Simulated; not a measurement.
Input (RI-MP2/def2-QZVPPD):
A basis named .json is the Basis Set Exchange file of that set.

Input for the program:
```yaml
crystal:
  periodic: [false, false, false]
  atoms:
    - {symbol: Al, position_ang: [-0.00000000, -0.00000000, -0.68151076]}
    - {symbol: F, position_ang: [0.00000000, 0.00000000, 0.98440443]}
basis:
  gaussian:
    orbitals: def2-QZVPPD.json
    fitting: {mean_field: def2-universal-jkfit, correlation: def2-QZVPPD-RIFIT.json}
total_charge: 1
magnetization: {spin_polarized: true, initial_magnetization: 1}
correlation: {method: mp2, electrons: outside_noble_gas}
```

End of the output:

```
integrals: 0.05 GiB planned
205 factors; integrals over basis functions are off by at most 1.4e0 eV
340 factors; integrals over basis functions are off by at most 7.1e-1 eV
mean field: 0.23 GiB planned
mean field evaluation 1: about -9273.5956 eV, gradient 5.8e1 eV
mean field evaluation 2: about -9275.8607 eV, gradient 5.2e1 eV
mean field evaluation 4: about -9283.6629 eV, gradient 1.1e0 eV
mean field evaluation 8: about -9283.6910 eV, gradient 1.8e-6 eV
mean field evaluation 16: about -9275.2563 eV, gradient 1.5e0 eV
mean field evaluation 32: about -9283.6910 eV, gradient 1.8e-6 eV
mean field -9283.69100147 eV, -341.1693515922 hartree, gradient 1.8e-6 eV, S^2 0.751667; 0 other end points of the search recorded, 0 dependent functions left out
6 core orbitals not correlated
reference -9283.69100147 eV, -341.1693515922 hartree; 5, 4 occupied and 131, 132 virtual orbitals, 340 factors
second order -8.42826035 eV of doubles, -0.00000000 eV of singles
Total energy: -9292.11926182 eV, -341.4790844472 hartree
```

This state (charge 1, doublet) is run at the relaxed geometry of the species with charge 0 and multiplicity 3.
